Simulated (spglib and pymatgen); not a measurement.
Total pair distribution g(r) of the ideal crystal, all pairs weighted alike, broadened by a Gaussian of σ = 0.08 Å:

```json
[
 {"r (Å)": "2.6", "g(r)": "0.00"},
 {"r (Å)": "2.7", "g(r)": "0.12"},
 {"r (Å)": "2.8", "g(r)": "1.04"},
 {"r (Å)": "2.9", "g(r)": "2.28"},
 {"r (Å)": "3.0", "g(r)": "1.94"},
 {"r (Å)": "3.1", "g(r)": "2.43"},
 {"r (Å)": "3.2", "g(r)": "3.71"},
 {"r (Å)": "3.3", "g(r)": "3.65"},
 {"r (Å)": "3.4", "g(r)": "2.53"},
 {"r (Å)": "3.5", "g(r)": "1.42"},
 {"r (Å)": "3.6", "g(r)": "0.42"},
 {"r (Å)": "3.7", "g(r)": "0.04"},
 {"r (Å)": "3.8", "g(r)": "0.03"},
 {"r (Å)": "3.9", "g(r)": "0.33"},
 {"r (Å)": "4.0", "g(r)": "1.24"},
 {"r (Å)": "4.1", "g(r)": "1.61"},
 {"r (Å)": "4.2", "g(r)": "1.14"},
 {"r (Å)": "4.3", "g(r)": "1.15"},
 {"r (Å)": "4.4", "g(r)": "0.51"},
 {"r (Å)": "4.5", "g(r)": "0.07"},
 {"r (Å)": "4.6", "g(r)": "0.17"},
 {"r (Å)": "4.7", "g(r)": "0.45"},
 {"r (Å)": "4.8", "g(r)": "0.29"},
 {"r (Å)": "4.9", "g(r)": "0.24"},
 {"r (Å)": "5.0", "g(r)": "0.52"},
 {"r (Å)": "5.1", "g(r)": "0.75"},
 {"r (Å)": "5.2", "g(r)": "1.01"},
 {"r (Å)": "5.3", "g(r)": "1.02"},
 {"r (Å)": "5.4", "g(r)": "0.97"},
 {"r (Å)": "5.5", "g(r)": "1.26"},
 {"r (Å)": "5.6", "g(r)": "1.84"},
 {"r (Å)": "5.7", "g(r)": "1.81"},
 {"r (Å)": "5.8", "g(r)": "1.80"},
 {"r (Å)": "5.9", "g(r)": "1.64"},
 {"r (Å)": "6.0", "g(r)": "1.75"}
]
```

Problem. To which candidate does the pair distribution belong?
A. Sm2(InSn)3, Pmmm (No. 47), a = 4.7380 Å, b = 4.8136 Å, c = 9.0969 Å, α = β = γ = 90.00°
B. SmSnIr, P-62m (No. 189), a = b = 7.4001 Å, c = 4.1424 Å, α = β = 90.00°, γ = 120.00°
C. SmSnAu, P6₃mc (No. 186), a = b = 4.7182 Å, c = 7.5852 Å, α = β = 90.00°, γ = 120.00°
D. Sm3Ga2Sn3, Cmcm (No. 63), a = 9.9595 Å, b = 8.0112 Å, c = 10.0544 Å, α = β = γ = 90.00°

Solution. D, Sm3Ga2Sn3, Cmcm (No. 63), a = 9.9595 Å, b = 8.0112 Å, c = 10.0544 Å, α = β = γ = 90.00°

Other candidates: SmSnIr, DFT-relaxed, Materials Project mp-1206857; Sm2(InSn)3, DFT-relaxed, Materials Project mp-1219315; SmSnAu, DFT-relaxed, Materials Project mp-4304.

Structure: Materials Project mp-1208826, relaxed with DFT. By spglib and pymatgen, symprec 0.01 Å.
